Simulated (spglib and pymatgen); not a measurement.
# Ba2CrN3 structure problem

```
Ba2CrN3
1.0
    2.92430    -5.85000     0.00000
    2.92430     5.85000     0.00000
    0.00000     0.00000    12.94654
Ba Cr N
8 4 12
Cartesian
  2.92430  -0.71230   8.29485
  2.92430   0.71230   4.65169
  2.92430  -5.13770   1.82158
  2.92430   5.13770  11.12496
  2.92430  -4.17398   7.53269
  2.92430   4.17397   5.41385
  2.92430  -1.67602   1.05942
  2.92430   1.67602  11.88712
  2.92430  -2.81151  10.77139
  2.92430   2.81151   2.17515
  2.92430  -3.03849   4.29812
  2.92430   3.03849   8.64842
  2.92430  -3.88393  12.17803
  2.92430   3.88393   0.76851
  2.92430  -1.96607   5.70476
  2.92430   1.96607   7.24178
  2.92430  -1.12226  11.23074
  2.92430   1.12226   1.71580
  2.92431  -4.72774   4.75747
  2.92430   4.72774   8.18907
  4.38646   2.72692   9.70991
  1.46215  -2.72692   3.23664
  4.38646  -2.72692   3.23664
  1.46215   2.72692   9.70991
```

Compute the reciprocal basis b1, b2, b3 (a_i·b_j = 2π δ_ij).

rows in 1/Å:
```
 1.0743  -0.5370   0.0000
 1.0743   0.5370   0.0000
 0.0000   0.0000   0.4853
```

Zone volume 0.5600 Å⁻³.

Reduce the Γ-centred 7×7×3 Monkhorst–Pack mesh by symmetry and time reversal: how many points are left?

32 of 147.

Coordinates from mp-1029843 of the Materials Project (computed, not measured). Analysis: spglib and pymatgen, 0.01 Å.
